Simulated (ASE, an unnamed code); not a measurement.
# Convergence of a linear-scaling basis for twisted 1T-SnS2/1T-ZrS2 bilayer, 46.83° (114 atoms)

Wanted: errors and times of a linear-scaling basis for twisted 1T-SnS2/1T-ZrS2 bilayer, 46.83° (114 atoms). A setting counts as converged where the r.m.s. difference of forces stays under 1 % of the r.m.s. force.

Main program and level: unnamed code; Kohn-Sham DFT, PBE+D4, PAW (set soft_2), plane waves.

## 1. Starting point

The cell holds 114 atoms: 19 Sn, 76 S and 19 Zr. Cell: a = 15.932 Å, b = 15.932 Å, c = 25.170 Å, α = 90.0°, β = 90.0°, γ = 120.0°. It derives from SnS2 and ZrS2. 1T-SnS2 (a = 3.65 Å) under 1T-ZrS2 (a = 3.66 Å), bilayer, commensurate cell of 19 unit cells a layer, twist 46.83 deg, both strained to the mean lattice constant; facing planes 3.29 Å apart; 16 Å of vacuum; layers as built, displaced by a Gaussian of 0.01 Å. Regions: layer 1, 57 atoms (19 Sn and 38 S); layer 2, 57 atoms (19 Zr and 38 S). Vacuum lies along c.

Limits known from the start: Beside vacuum, support functions can miss their usual error bounds without a warning. The Brillouin zone is sampled at Γ only, in a cell whose shortest periodic width is 14 Å.

## 2. Plane-wave single point

The first run fixes the reference, at a cutoff of 420 eV.

input.yaml reads:

```yaml
crystal:
  lattice:
    - [15.9318, 0.0, 0.0]
    - [-7.9659, 13.79734, 0.0]
    - [0.0, 0.0, 25.17]
  atoms:
    - { symbol: Sn, position: [0.05269, 0.63066, 0.37653] }
    - { symbol: S, position: [0.17439, 0.77141, 0.43555] }
    - { symbol: S, position: [0.19321, 0.6494, 0.31778] }
    - { symbol: Sn, position: [0.1574, 0.89336, 0.37645] }
    - { symbol: S, position: [0.28004, 0.03327, 0.43449] }
    - { symbol: S, position: [0.29815, 0.9131, 0.31799] }
    - { symbol: Sn, position: [0.99997, 0.9991, 0.37676] }
    - { symbol: S, position: [0.12308, 0.14149, 0.4352] }
    - { symbol: S, position: [0.13986, 0.0172, 0.31805] }
    - { symbol: Sn, position: [0.10497, 0.26303, 0.37681] }
    - { symbol: S, position: [0.22773, 0.40232, 0.43498] }
    - { symbol: S, position: [0.24606, 0.28012, 0.31747] }
    - { symbol: Sn, position: [0.21109, 0.52758, 0.37686] }
    - { symbol: S, position: [0.3327, 0.66614, 0.4358] }
    - { symbol: S, position: [0.35175, 0.54564, 0.31748] }
    - { symbol: Sn, position: [0.31592, 0.78862, 0.37626] }
    - { symbol: S, position: [0.43844, 0.93023, 0.43625] }
    - { symbol: S, position: [0.45604, 0.80782, 0.31749] }
    - { symbol: Sn, position: [0.26317, 0.15752, 0.37687] }
    - { symbol: S, position: [0.38659, 0.29859, 0.43549] }
    - { symbol: S, position: [0.40471, 0.17583, 0.31796] }
    - { symbol: Sn, position: [0.36945, 0.42181, 0.37719] }
    - { symbol: S, position: [0.49094, 0.56175, 0.43557] }
    - { symbol: S, position: [0.50782, 0.43765, 0.31741] }
    - { symbol: Sn, position: [0.47461, 0.68447, 0.37618] }
    - { symbol: S, position: [0.59608, 0.82407, 0.43501] }
    - { symbol: S, position: [0.61431, 0.70282, 0.3176] }
    - { symbol: Sn, position: [0.57955, 0.94717, 0.37737] }
    - { symbol: S, position: [0.70195, 0.08762, 0.43547] }
    - { symbol: S, position: [0.71988, 0.96464, 0.31789] }
    - { symbol: Sn, position: [0.42167, 0.05202, 0.37669] }
    - { symbol: S, position: [0.54493, 0.19362, 0.43501] }
    - { symbol: S, position: [0.5609, 0.07079, 0.31796] }
    - { symbol: Sn, position: [0.52557, 0.31499, 0.37669] }
    - { symbol: S, position: [0.64899, 0.45601, 0.43502] }
    - { symbol: S, position: [0.66631, 0.33239, 0.31824] }
    - { symbol: Sn, position: [0.63082, 0.5795, 0.37616] }
    - { symbol: S, position: [0.75406, 0.71943, 0.4364] }
    - { symbol: S, position: [0.77109, 0.59619, 0.31714] }
    - { symbol: Sn, position: [0.73598, 0.8416, 0.37658] }
    - { symbol: S, position: [0.86013, 0.98288, 0.4357] }
    - { symbol: S, position: [0.87752, 0.85924, 0.31846] }
    - { symbol: Sn, position: [0.68427, 0.2116, 0.37688] }
    - { symbol: S, position: [0.80812, 0.35221, 0.43475] }
    - { symbol: S, position: [0.8262, 0.22828, 0.31749] }
    - { symbol: Sn, position: [0.78875, 0.47268, 0.37637] }
    - { symbol: S, position: [0.91228, 0.61466, 0.43554] }
    - { symbol: S, position: [0.93039, 0.49165, 0.31775] }
    - { symbol: Sn, position: [0.89438, 0.73621, 0.37716] }
    - { symbol: S, position: [0.01691, 0.87659, 0.43546] }
    - { symbol: S, position: [0.03504, 0.75344, 0.31797] }
    - { symbol: Sn, position: [0.84252, 0.10512, 0.377] }
    - { symbol: S, position: [0.96477, 0.24553, 0.43439] }
    - { symbol: S, position: [0.98264, 0.12221, 0.31815] }
    - { symbol: Sn, position: [0.9468, 0.3682, 0.37631] }
    - { symbol: S, position: [0.07106, 0.50958, 0.43502] }
    - { symbol: S, position: [0.08738, 0.38647, 0.31804] }
    - { symbol: Zr, position: [0.58502, 0.68455, 0.62398] }
    - { symbol: S, position: [0.44331, 0.5617, 0.68242] }
    - { symbol: S, position: [0.46209, 0.70241, 0.56569] }
    - { symbol: Zr, position: [0.63668, 0.10615, 0.62465] }
    - { symbol: S, position: [0.49707, 0.98357, 0.68237] }
    - { symbol: S, position: [0.51577, 0.12542, 0.56642] }
    - { symbol: Zr, position: [0.48049, 0.84425, 0.62428] }
    - { symbol: S, position: [0.34009, 0.72113, 0.68233] }
    - { symbol: S, position: [0.35576, 0.86106, 0.56705] }
    - { symbol: Zr, position: [0.32126, 0.57885, 0.62406] }
    - { symbol: S, position: [0.18011, 0.45563, 0.68175] }
    - { symbol: S, position: [0.19891, 0.59702, 0.56657] }
    - { symbol: Zr, position: [0.53236, 0.26336, 0.62411] }
    - { symbol: S, position: [0.3905, 0.14033, 0.68186] }
    - { symbol: S, position: [0.40827, 0.28187, 0.5663] }
    - { symbol: Zr, position: [0.37384, 0.00023, 0.62408] }
    - { symbol: S, position: [0.23312, 0.87715, 0.6819] }
    - { symbol: S, position: [0.25259, 0.01805, 0.56586] }
    - { symbol: Zr, position: [0.21557, 0.73687, 0.62434] }
    - { symbol: S, position: [0.07731, 0.61392, 0.68215] }
    - { symbol: S, position: [0.09387, 0.75494, 0.56517] }
    [... 30 atom lines left out ...]
    - { symbol: Zr, position: [0.74212, 0.94758, 0.6239] }
    - { symbol: S, position: [0.60203, 0.82505, 0.68204] }
    - { symbol: S, position: [0.61963, 0.96466, 0.56543] }
    - { symbol: Zr, position: [0.79515, 0.36797, 0.62483] }
    - { symbol: S, position: [0.65492, 0.2463, 0.68258] }
    - { symbol: S, position: [0.6716, 0.3861, 0.56625] }
kpoints:
  mp_grid: { grid: [1, 1, 1] }
hamiltonian:
  xc: pbe
  dispersion: d4
scf:
  occupations: { method: fixed }
output:
  forces: true
  populations: true
  dos:
    method: { smearing: { sigma: 0.1 } }
    de: 0.1
    projected:
      site_lists:
        S: [S]
        Sn: [Sn]
        Zr: [Zr]
        layer_1: [0, 1, 2, 3, 4, 5, 6, 7, 8, 9, 10, 11, 12, 13, 14, 15, 16, 17, 18, 19, 20, 21, 22, 23, 24, 25, 26, 27, 28, 29, 30, 31, 32, 33, 34, 35, 36, 37, 38, 39, 40, 41, 42, 43, 44, 45, 46, 47, 48, 49, 50, 51, 52, 53, 54, 55, 56]
        layer_2: [57, 58, 59, 60, 61, 62, 63, 64, 65, 66, 67, 68, 69, 70, 71, 72, 73, 74, 75, 76, 77, 78, 79, 80, 81, 82, 83, 84, 85, 86, 87, 88, 89, 90, 91, 92, 93, 94, 95, 96, 97, 98, 99, 100, 101, 102, 103, 104, 105, 106, 107, 108, 109, 110, 111, 112, 113]
  eigenvalues: true
  write_density: true
  write_potential: true
  volumetric_format: npy
```

On the command line:

```
> dft run input.yaml --threads 8 --pin off --max-ram 15872MiB --backend cpu --events-out ev --progress --plain --runs-dir out
```

Numbers of over 12 decimals in the logs are rounded to 6 here.

Log:

```text
Engine: dft, aarch64-unknown-linux-gnu
Pseudopotentials: kind: paw
Pseudopotential: Sn, paw, valence charge 14, recommended cutoff 420 eV (normal), Sn.paw
Pseudopotential: S, paw, valence charge 6, recommended cutoff 420 eV (normal), S.paw
Pseudopotential: Zr, paw, valence charge 12, recommended cutoff 420 eV (normal), Zr.paw
Functional definition: PBE
  parameter kappa = 0.804
  parameter beta = 0.066725
  exchange = pbe_x(kappa = kappa, mu = beta*pi^2/3)
  correlation = pbe_c(beta = beta)
Crystal: 114 atoms, lattice volume = 5532.780 Å³
Basis set: ecut = 420 eV, 108145 PW (Γ), exchange–correlation on 216×216×360 points (8 copies of the dense FFT grid, shifted against one another)
Bands: 589, of which v1, the nominal top of the filled ones, is band 475 counted from 1 (474 counted from 0)
Symmetry: 1 space group operations
Space group: P1 (ITA 1), of the structure as read, at distance tolerance 1.8e-4 Å
k-points: 1
Non-local potential: Sn, projectors of the file, l = 0: 2, l = 1: 2, l = 2: 2, l = 3: 2
Non-local potential: S, projectors of the file, l = 0: 2, l = 1: 2, l = 2: 2
Non-local potential: Zr, projectors of the file, l = 0: 3, l = 1: 2, l = 2: 2, l = 3: 2
PAW form: soft (Blöchl's): semilocal exchange-correlation on the pseudo side does not see the compensation charge
PAW one-centre angular grid: Sn, 590 points (default); XC on 64 Gauss nodes
PAW one-centre angular grid: S, 110 points (default); XC on 64 Gauss nodes
PAW one-centre angular grid: Zr, 590 points (default); XC on 64 Gauss nodes
Initial density: superposition of atomic densities (neutral atoms: chi_scale 0, normalization atom), corrected by the library's trained network
Initial wavefunctions: pseudopotential atomic-orbital guess
Functional: x = pbe(κ = 0.804, μ = 0.219515), c = pbe(β = 0.066725)
SCF iter   1: F=—  HF=-262649.329738 eV  |F-HF|=—  |Δ(HF+E_count)|=         —  Δρ=9.14e-4  dr2=9.07e-2  ethr=1.77e-3  ⟨swp⟩=5.0  Hψ=2116  notcnv=0  defer=108
preconditioner: auto → Resta (q_TF=auto, 2.034 Å⁻¹)  ε∞=3.3  [insulator: Δε(μ)=1.272 eV  Ē_g=8.125 eV  n_scr=772 (ndim 8)  ℏωp=12.3 eV  f_vac=0.509  ε∞_Penn≈3.3  vacuum switching on, ρ_ref=4.8e-3 e/Å³]
SCF iter   2: F=—  HF=-262649.322221 eV  |F-HF|=—  |Δ(HF+E_count)|=   7.52e-3  Δρ=5.05e-4  dr2=2.27e-2  ethr=9.54e-6  ⟨swp⟩=3.0  Hψ=1138  notcnv=0  defer=112
SCF iter   3: F=—  HF=-262649.330922 eV  |F-HF|=—  |Δ(HF+E_count)|=   8.70e-3  Δρ=2.59e-4  dr2=1.16e-2  ethr=2.39e-6  ⟨swp⟩=3.0  Hψ=695  notcnv=0  defer=112
SCF iter   4: F=—  HF=-262649.337826 eV  |F-HF|=—  |Δ(HF+E_count)|=   6.90e-3  Δρ=7.49e-5  dr2=6.38e-4  ethr=1.22e-6  ⟨swp⟩=2.0  Hψ=691  notcnv=0  defer=112
SCF iter   5: F=—  HF=-262649.337761 eV  |F-HF|=—  |Δ(HF+E_count)|=   6.56e-5  Δρ=3.32e-5  dr2=2.76e-4  ethr=6.72e-8  ⟨swp⟩=3.0  Hψ=783  notcnv=0  defer=112
SCF iter   6: F=—  HF=-262649.337716 eV  |F-HF|=—  |Δ(HF+E_count)|=   4.49e-5  Δρ=1.58e-5  dr2=2.99e-5  ethr=2.91e-8  ⟨swp⟩=2.0  Hψ=690  notcnv=0  defer=112
SCF iter   7: F=—  HF=-262649.340672 eV  |F-HF|=—  |Δ(HF+E_count)|=   2.96e-3  Δρ=6.57e-6  dr2=3.34e-6  ethr=3.15e-9  ⟨swp⟩=2.0  Hψ=786  notcnv=0  defer=112
SCF iter   8: F=—  HF=-262649.340676 eV  |F-HF|=—  |Δ(HF+E_count)|=   4.28e-6  Δρ=3.13e-6  dr2=2.11e-6  ethr=3.52e-10  ⟨swp⟩=3.0  Hψ=892  notcnv=0  defer=112
SCF iter   9: F=-262649.340676 eV  HF=-262649.340676 eV  |F-HF|=1.34e-7  |Δ(HF+E_count)|=   3.53e-7  Δρ=9.09e-7  dr2=5.21e-8  ethr=1.05e-11  ⟨swp⟩=26.0  Hψ=6885  notcnv=0
SCF 1 converged in 9 iterations: F = -262649.340676 eV  dr2 = 5.21e-8
  greatest PAW one-centre occupation: 0.995 electrons in one spin orbital (limit 2), on the Zr atom at site 90 (counted from 0), in its partial waves of l = 0
SCF converged after 9 iterations
Free energy (F): -262649.340676 eV
Harris-Foulkes:  -262649.340676 eV  (|F-HF|=1.34e-7)
Internal energy: -262649.340676 eV  (E = F + TS)
E sigma→0 (E₀):  -262649.340676 eV
Fermi energy:    -0.217102 eV
--- Per-component energies (eV) ---
  E_band       = -12076.541090
  E_kinetic    = 17993.539434
  E_local      = -519648.522231  (includes V_loc(G=0)·N_el)
  E_nonlocal   = 3069.912408
  E_hartree    = 253701.746581
  E_xc         = -17696.178373
  E_vxc        = -12072.839887  (∫ρ·V_xc dr)
  E_paw        = -180446.530996  (= ΣΔE_a)
  E_vpaw       = -8822.125030  (= ΣTr[D̂ρ^β])
  E_aug_tail   = 0.000565  (compensation charges beyond the density's cutoff)
  E_ewald      = 180406.893468
  E_disp       = -30.201532  (pairwise vdW)
  E_smearing   = -0.000000  (= −TS)
  E_closure    = 0.000000  (closes the sum)
  Σ components = -262649.340676   (vs F -262649.340676, Δ=0.00e0)
--- Forces (eV/Å), atoms counted from 1 ---
  atom   1  Sn    -0.12285752     0.13621481     0.06381219
  atom   2  S      0.18258264     0.00486201    -0.00345123
  atom   3  S      0.00597933    -0.01033453    -0.12843904
  atom   4  Sn    -0.07339598     0.01013173    -0.03489399
  atom   5  S      0.01440352     0.17152189     0.17223812
  atom   6  S      0.09970919    -0.11867379    -0.10024829
  atom   7  Sn    -0.04142401     0.11511306     0.04350453
  atom   8  S      0.05097899    -0.15931074     0.08928054
  atom   9  S      0.04579493    -0.01820367    -0.06591604
  atom  10  Sn     0.11812664     0.03226085    -0.26861254
  atom  11  S     -0.05096236     0.12000186     0.11718276
  atom  12  S     -0.03613693     0.08083330     0.10369809
  atom  13  Sn     0.08009199    -0.17661590    -0.08543934
  atom  14  S      0.10232382     0.09815351     0.03199620
[...]
atom 113  S     -0.02143726    -0.03113366    -0.03909851
  atom 114  S      0.08998851     0.01368381     0.06718779
  max |Σ_I F_I| component: 1.11e-4 eV/Å
--- Band table (eV) ---
  k-point 0: bands = ["-49.1144", "-49.1016", "-49.0963", "-49.0940", [... 573 levels ...], "4.7274", "4.7343", "4.7403", "4.7459", "4.7599", "4.8745", "4.8803", "4.9725", "4.9820", "5.0442", "5.0572", "5.0713"]
--- Löwdin populations: 114 sites ---
  site symbol       q [e]
     0     Sn     13.1903
     1      S      6.3276
     2      S      6.3263
[...]
113      S      6.3373
  spilling = 0.005708 (of n_electrons = 950.000000)
```

Elapsed: 77 s, on 8 threads of Arm Neoverse V2, shared host; peak memory 7.9 GiB.

In the SCF lines HF is the Harris–Foulkes energy and dr2 the Hartree energy of the density residual, in eV; the loop may stop once dr2 is under the threshold and the program's other checks hold. Hψ counts applications of the Hamiltonian.

Read from the output:

```yaml
free_energy: -262649.3407 eV
free_energy_per_atom: -2303.9416 eV/atom
scf_cycles: 9
r_m_s_force_component: 0.1048 eV/Å
longest_force: 0.3584 eV/Å
fermi_energy: -0.2171 eV
spacing_of_highest_filled_and_lowest_empty_level: 1.266 eV
potential_in_mid_vacuum_over_the_fermi_level: 6.405 eV
potential_4p5_a_over_the_upper_face: 6.412 eV
potential_4p5_a_under_the_lower_face: 6.396 eV
spilling_of_the_projection: 0.005708
```

Length of the force by element:

```tsv
element	coordination	atoms	mean length of the force (eV/Å)	spread	least	most
S	all	76	0.154	0.0668	0.0493	0.358
Sn	all	19	0.209	0.0874	0.073	0.330
Zr	all	19	0.173	0.0622	0.0448	0.286
```

Löwdin charges by element (they lack the spilled electrons, 0.048 e an atom on average):

```tsv
element	coordination	atoms	mean charge (e)	spread	least	most
S	all	76	-0.331	0.0064	-0.351	-0.318
Sn	all	19	0.807	0.0024	0.802	0.811
Zr	all	19	0.803	0.0045	0.791	0.809
```

By region:

```tsv
region	atoms	mean length of the force (eV/Å)
layer 1	57	0.176
layer 2	57	0.156
```

Density of states as counts of states in windows of 1 eV (from the Fermi level), total and the larger projections:

```tsv
from (eV)	to (eV)	total	S p	layer 2	layer 1	Zr d	Sn p	Sn s
-10	-8	0.0	0.0	0.0	0.0	0.0	0.0	0.0
-8	-7	5.1	1.9	0.0	5.1	0.0	0.0	2.8
-7	-6	18.9	7.1	0.0	18.7	0.0	0.1	9.5
-6	-5	14.0	5.4	0.1	13.8	0.0	0.0	4.6
-5	-4	24.9	15.4	1.1	23.4	0.3	7.5	0.0
-4	-3	76.0	51.1	59.5	15.8	14.6	3.7	0.3
-3	-2	128.7	91.7	71.3	56.0	18.9	11.8	0.4
-2	-1	96.0	81.4	64.1	30.7	9.0	1.5	0.1
-1	0	89.4	84.4	26.6	61.8	1.6	1.2	0.1
0	1	3.0	2.9	3.0	0.0	0.0	0.0	0.0
1	2	35.0	10.3	22.2	11.2	17.7	0.4	4.3
2	3	61.5	23.0	34.3	25.1	25.8	0.6	9.3
3	4	57.6	8.0	54.1	2.0	45.2	1.4	0.0
4	5	53.1	13.4	29.3	17.3	18.0	11.3	0.1
```

With fixed occupations the program's Fermi level is the highest filled level; weight inside the gap is the broadening of levels at its edges.

Between -26 and -10 eV lie 342 more states.

The stored curve holds about 798 of the 950 electrons; the rest, give or take the few that broadening carries across the Fermi level, lie in deeper levels below its range.

The levels nearest the highest filled one (over half full), pooled over k-points and spins:

```tsv
level less the highest filled one (eV)	occupation
-0.304	2
-0.276	2
-0.267	2
-0.253	2
-8.0e-4	2
0	2
1.27	0
1.27	0
1.28	0
1.29	0
1.30	0
1.31	0
```

Planar average of the electrostatic potential energy along the normal, with the Fermi level as zero, after a running mean with a triangular window 4 Å wide at its base:

```tsv
height (Å)	potential energy (eV)
0.0	6.40
0.7	6.40
1.4	6.40
2.1	6.40
2.8	6.40
3.6	6.39
4.3	6.39
5.0	6.33
5.7	5.89
6.4	4.39
7.1	1.73
7.8	-1.15
8.5	-2.97
9.2	-3.61
10.1	-3.45
10.8	-2.30
11.5	0.02
12.2	2.36
12.9	2.69
13.6	0.49
14.3	-3.36
15.0	-6.55
15.8	-8.09
16.5	-6.38
17.2	-3.09
17.9	0.94
18.6	4.00
19.3	5.74
20.0	6.33
20.7	6.41
21.4	6.41
22.2	6.41
22.9	6.41
23.6	6.41
24.3	6.41
25.0	6.40
```

Valence density in the cb plane at fractional x = 0.006, with atoms of Sn and S and Zr within 0.2 Å of it. It is the smooth field of the valence electrons, not physical close to the nuclei.

Ten steps, logarithmic in the rise over the least value, from '0' (0 e/Å³) to '9' (10 e/Å³), each cell a mean:
```
00000000000000000000124788532100001234443221
00000000000000000000112233344331112454454211
00000000000000000000000112454443111345543211
00000000000000000000001112454543100122222122
00000000000000000012332212233321000000111123
00000000000000000234554321111000000011111123
00000000000000000245554321111000000122222222
00000000000000000123333222222110000112234553
00000000000000000001123455332210000011124554
00000000000000000001123566421100000011122233
00000000000000000012333333221100000123322122
00000000000000000112332212233321000123333222
00000000000000000011121122334331000112234554
00000000000000000000112333333221000001124554
00000000000000000011223454321100000122222222
00000000000000000012333332222110001344443211
00000000000000000011222112344432102345543211
00000000000000000000011112455542101234432212
00000000000000000001111122344431000011111123
00000000000000000134443221111110000000011124
00000000000000001245454321000000000001111223
00000000000000000234444321111000000001135665
00000000000000000012233455321100000001257777
00000000000000000000125899631100000012246665
```
Columns run along c (16.0 Å, from fractional 0.03 to 0.67 of the cell), rows up along b (15.9 Å). Atoms in or near the plane, at fractional coordinates: Sn at (0.38, 0.00), S at (0.44, 0.88), Zr at (0.62, 0.05).

Electrostatic potential energy in the cb plane at fractional x = 0.006, with atoms of Sn and S and Zr within 0.2 Å of it. With pseudopotentials it is smooth inside the atoms' cores, unlike the true potential.

Ten even steps from '0' (-31 eV) to '9' (6 eV), each cell a mean:
```
64776478999999754577778899999999999999999999
87666765789998300048899999999999999999999999
99887200048998521268889999999999999999999999
99987300158999988888888778999999999999999999
88888876799999999988885101699999999999999999
26888999999999999998886212699999999999999999
16889999999999998887777888999999999999999999
77778889999999998752126789999999999999999999
75444688999999998751025789999999999999999999
74443589999999999876677778999999999999999999
76556789999999988888888878999999999999999999
88888877899999887777778899999999999999999999
88888766789999998752125789999999999999999999
86545778899999998751025789999999999999999999
75334689999999988876667889999999999999999999
87666889999999732478889999999999999999999999
88888754689998500158889999999999999999999999
98888500279999865688888889999999999999999999
88888755689999999988886213699999999999999999
57888889999999999999882000389999999999999999
05889999999999999887776434799999999999999999
37888899999999998741114789999999999999999999
75454689999999998500001589999999999999999999
55998368999999998631013789999999999999999999
```
Columns run along c (16.0 Å, from fractional 0.34 to 0.97 of the cell; values clipped at the 3rd and 97th percentile), rows up along b (15.9 Å). Atoms in or near the plane, at fractional coordinates: Sn at (0.38, 0.00), S at (0.44, 0.88), Zr at (0.62, 0.05).

Mean Löwdin charges: S -0.33, Sn +0.81, Zr +0.80 e (they miss 0.57 % of the electrons, so they add up to more than the cell's charge). The largest share in the top eV of filled states is S p (96 % of the projected weight), and in the lowest eV of empty states Zr d (52 % of the projected weight). The potential stands 6.41 eV above the highest filled level over the upper face and 6.40 eV under the lower one, a reading of the ionisation potential at this level on the run's k-points.

[end of part 1 of 2]

[Logs are printed without paths, hosts, clocks, repeated set-up lines and the standing remarks that a program may print on its own settings, such as how far it seeks lower states.]

[Hosts, paths, dates, database ids (printed as entryN), source tags and the programs' standing remarks are cut or masked in the printed files.]
